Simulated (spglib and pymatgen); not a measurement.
**MoRh: one structure**

Space group Pmma (No. 51); a = 4.416 Å, b = 2.735 Å, c = 4.813 Å, α = β = γ = 90.00°

```tsv
atom	site	symmetry	x	y	z
Mo	2e	mm2	0.7500	0.0000	0.1709
Rh	2f	mm2	0.2500	0.5000	0.3266
```

Q: Which reflections appear in the electron diffraction pattern down [110]?

A: one of each Friedel pair, out to 0.96 1/Å (kinematic intensities, thin crystal, no double diffraction; above 0.5 % of the strongest):

```csv
hkl,g (1/Å),d (Å),I (%)
002,0.416,2.407,50
1 -1 1,0.478,2.094,100
1 -1 -1,0.478,2.094,100
1 -1 3,0.757,1.321,0.5
1 -1 -3,0.757,1.321,0.5
004,0.831,1.203,5.7
2 -2 0,0.860,1.163,37
2 -2 2,0.955,1.047,8.7
2 -2 -2,0.955,1.047,8.7
```

Coordinates from mp-12595 of the Materials Project (computed, not measured). Worked out with spglib and pymatgen to 0.01 Å.
